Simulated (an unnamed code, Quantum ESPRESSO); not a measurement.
# S on fcc sites of Pt(111): the work function of the upper face at a withheld member of a series

**Set-up.** Quantum ESPRESSO 7.5, PBE, GBRV ultrasoft. Slabs of 3 layers, covered on the upper face; adsorbates and the top layer relax in a periodic cell, the rest is held (the clean slab relaxes both outer layers); a run under open boundaries (ESM, bc1) gives both vacuum levels. Cells of one to 9 surface sites carry the coverages, on meshes of like density; cold smearing of 0.02 Ry. The slabs take the lattice constants of the bulk relaxed by the same program. The series steps the coverage.

| coverage | work function of the upper face (eV) |
| --- | --- |
| 0 ML | 5.761 |
| 0.1111 ML | 5.493 |
| 0.1667 ML | 5.337 |
| 0.25 ML | 5.168 |
| 0.3333 ML | 5.043 |
| 0.5 ML | 4.750 |
| 0.6667 ML | 4.595 |
| 0.75 ML | 4.597 |

One more run was made and is withheld. What is the work function of the upper face at 1 ML?

By hand: The rows at 0.6667 ML and 0.75 ML give a slope of (4.597 − (4.595))/(0.75 − (0.6667)) = 0.02401, so a straight line gives 4.603 eV. A parabola through these and the row at 0.5 ML gives 4.921 eV.

What the calculation gave: 4.554 eV. The line misses by +0.049 and the parabola by +0.367 eV. The line does better here.

Caveats: Thin slabs, one site and one ordered pattern a coverage; no reconstruction or subsurface sites; meshes differ a little between cells.

Measured cost of this study's runs, whether or not they are used above (Quantum ESPRESSO's pw.x, PBE, 3 to 28 atoms, k-mesh 3×3×1 to 9×9×1, cutoff 40 Ry), all on 16 MPI ranks of Arm Neoverse V1, shared host:

| run | runs | wall time |
| --- | --- | --- |
| relaxation of atoms | 9 | 11 s to 27 min each |
| SCF | 9 | 10 s to 8.6 min each |
